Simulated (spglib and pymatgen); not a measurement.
KSr2Br5: a form to analyse

KSr₂Br₅: monoclinic, a = 9.3196 Å, b = 8.3515 Å, c = 13.4212 Å, α = 90.00°, β = 90.08°, γ = 90.00°.

Question: Give the spacings of the planes (2 -2 3) and (3 -2 3) and the angle between them.

Answer: d(2 -2 3) = 2.552 Å, d(3 -2 3) = 2.176 Å, angle between normals 11.3°; both lie in the zone [032].

Question: Give the spacings of the planes (233) and (3 1 -1) and the angle between them.

Answer: d(233) = 2.107 Å, d(3 1 -1) = 2.846 Å, angle between normals 55.0°; both lie in the zone [-6 11 -7].

Question: Give the spacings of the planes (332) and (-1 1 1) and the angle between them.

Answer: d(332) = 1.980 Å, d(-1 1 1) = 5.645 Å, angle between normals 77.4°; both lie in the zone [1 -5 6].

The structure is the DFT-relaxed one (GGA, GGA+U or r2SCAN) of Materials Project entry mp-1211375. By spglib and pymatgen, symprec 0.01 Å.
